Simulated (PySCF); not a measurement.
Gas-phase reaction: SnF₂ + Cl₂ → SnCl₂ + F₂

Energies from PySCF, thermal terms from the rigid-rotor harmonic-oscillator model, ideal gas at 1 bar. † marks an energy on the PBE0/def2-TZVP geometry and frequencies. MP2 and CCSD(T) freeze the core. All species are closed-shell singlets. B3LYP is the form with VWN-RPA correlation. Sn: scalar-relativistic def2 core potential, no spin-orbit coupling. MP2 isn't extrapolated to the basis-set limit. CCSD(T) isn't extrapolated to the basis-set limit.

```
level                ΔH°(298 K), kJ
-------------------  --------------
B3LYP/def2-TZVP†                315
BLYP/def2-TZVP†                 309
CCSD(T)/def2-TZVPP†      (withheld)
M06-2X/def2-TZVP†               328
MP2/def2-SVP†            (withheld)
MP2/def2-TZVPP†                 322
PBE0/def2-QZVP†                 314
r2SCAN/def2-TZVP†        (withheld)
LDA/def2-TZVP†                  312
ωB97X-V/def2-TZVP†       (withheld)
```

Question: What belongs in the gaps?

Answer: 
- CCSD(T)/def2-TZVPP†, ΔH°(298 K), kJ: 305
- MP2/def2-SVP†, ΔH°(298 K), kJ: 292
- r2SCAN/def2-TZVP†, ΔH°(298 K), kJ: 303
- ωB97X-V/def2-TZVP†, ΔH°(298 K), kJ: 313
